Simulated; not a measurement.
DFT, PBE, plane waves, the program's default PAW files: diamond-structure Si, atoms displaced (Si512), 512 atoms. Basis and mesh were picked for this test and aren't claimed converged.

```
Item                                                       Result
-----------------------------  ----------------------------------
cell                           21.72, 21.72, 21.72 Å; 90, 90, 90°
task                                                 single point
k mesh                                                      1×1×1
hamiltonian.xc                                                pbe
kind of files                                                 paw
scf.occupations.method                                      fixed
output.forces                                                true
memory maximum (--max-ram)                                 600GiB
accuracy                                         medium (default)
basis.precision                                    auto (default)
basis.xc_grid                                         2 (default)
scf.eigensolver.kind                               auto (default)
scf.mixing.algorithm                               auto (default)
scf.mixing.preconditioner                          auto (default)
scf.convergence.dr2_threshold                     1e-06 (default)
scf.lower_state_search                            light (default)
k-points after symmetry                                         1
bands at the start                                           1536
electrons                                                    2048
plane waves at Γ                                           200477
cutoff (eV)                                                   420
FFT grid                                              150×150×150
symmetry operations                                             1
```

Machine: one whole node with four NVIDIA GB200 cards and two Grace (Neoverse V2) sockets of 72 cores, of which 136 in all may be used; each card has its host threads on the socket beside it.

Times are medians of repeated runs, from launch to exit, start-up of the cards included. No other job ran on the node; its own services took about 4 cores, and under one core (or 1.5 %) of those that a run was pinned to. Unless noted, each process is bound to its own block of adjacent cores. The times hold for this build (release build for Arm (Neoverse V2), with CUDA, one process with threads). Scratch files lie in a memory file system.

Ways to run it, which agree within 1.0 meV/atom in energy, 10 meV/Å in forces (largest component):
- 1 card, 4 host threads
- 4 cards, 128 host threads
- 136 CPU threads, no card
- 1 card, 32 host threads
- 1 card, 8 host threads
- 2 cards, 64 host threads
- 68 CPU threads, no card
- 1 card, 16 host threads

**Question.** Is this job worth a card, and is it worth several?

**Answer.** Soonest: 1 card, 32 host threads, 3.4 s. Against it these are level within 8 % or the scatter of repeats: 1 card, 16 host threads; 4 cards, 128 host threads; 2 cards, 64 host threads. One card with 32 host threads against the best run on cores (136 CPU threads, no card, 27 s): 8.1× as fast. The job has 1 k-point to share out. 4 cards against one: level within 8 % or the scatter of repeats; only 1 held any arrays. 2 cards against one: level within 8 % or the scatter of repeats; only 1 held any arrays. With 4 host threads in place of 32: 1.5× as long.

| way | wall time | repeats | SCF iterations |
|---|---|---|---|
| 1 card, 32 host threads | 3.4 s | 5 runs within 18 % | 7 |
| 1 card, 16 host threads | 3.6 s | 5 runs within 7 % | 7 |
| 4 cards, 128 host threads | 3.6 s | 5 runs within 23 % | 7 |
| 2 cards, 64 host threads | 3.7 s | 5 runs within 2 % | 7 |
| 1 card, 8 host threads | 4.0 s | 3 runs within 3 % | 7 |
| 1 card, 4 host threads | 5.1 s | 3 runs within 2 % | 7 |
| 136 CPU threads, no card | 27 s | 3 runs within 3 % | 7 |
| 68 CPU threads, no card | 34 s | 3 runs within 2 % | 7 |

Keys are those of the program.
